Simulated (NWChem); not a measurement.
Molecule: CH$_{3}$ClO$_{3}$Si; SMILES Cl[Si]1(OCO1)O

```xyz
9

O      1.9025    -0.4105     0.0000
Si     0.3007    -0.0229     0.0000
Cl    -0.6627    -1.8260     0.0000
O     -0.2659     1.1221    -1.1184
C     -0.7219     1.9048     0.0000
O     -0.2659     1.1221     1.1184
H      2.5057     0.3549     0.0000
H     -0.2508     2.9145     0.0000
H     -1.8322     1.9946     0.0000
```
Atoms are numbered in this order, from 1.

Computed with NWChem. Pople sets run with spherical d functions. Geometry: optimised at PBE-D3(BJ)/def2-SVP. Vertical excitations in the gas phase; the lowest state need not have the same character in each row.

For level Hartree-Fock/6-31G*, CIS:

```
Quantity                                  Value
----------------------------------------  -----
lowest excitation, singlet (eV)            9.98
lowest state with f > 0.02, singlet (eV)  10.05
orbital gap (eV)                          16.68
```

**Question.** Estimate the same quantities for level Hartree-Fock/6-31+G*, CIS.

**Answer.** 
| Item | Result |
|---|---|
| lowest excitation, singlet (eV) | 9.27 |
| lowest state with f > 0.02, singlet (eV) | 9.67 |
| orbital gap (eV) | 14.00 |
